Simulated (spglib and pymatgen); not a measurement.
GdCuSb₂ in P4/nmm

Space group P4/nmm, origin choice 1 (No. 129); a = b = 4.3035 Å, c = 9.9984 Å, α = β = γ = 90.00°

```
atom  site  symmetry       x       y       z
----  ----  --------  ------  ------  ------
Gd      2c       4mm  0.5000  0.0000  0.2473
Cu      2b      -4m2  0.5000  0.5000  0.5000
Sb      2c       4mm  0.0000  0.5000  0.3454
Sb      2a      -4m2  0.0000  0.0000  0.0000
```

All Gd atoms are moved by 0.15 Å along [010], the rest is kept.

Question: What space group results, and how do the sites split?

Answer: Orthorhombic, point group mm2 (order 4, from 16), Pearson symbol oP8. Geometry alone; nothing is said of energy. Sites in one of the equivalent settings:

Space group Pmn2₁ (No. 31); a = c = 4.3035 Å, b = 9.9984 Å, α = β = γ = 90.00°

| atom | site | symmetry | x | y | z |
|---|---|---|---|---|---|
| Gd | 2a | m.. | 0.0000 | 0.2473 | 0.5349 |
| Cu | 2a | m.. | 0.5000 | 0.5000 | 0.5000 |
| Sb | 2a | m.. | 0.5000 | 0.3454 | 0.0000 |
| Sb | 2a | m.. | 0.0000 | 0.0000 | 0.0000 |

Structure: Materials Project mp-20502, relaxed with DFT. By spglib and pymatgen, symprec 0.01 Å.
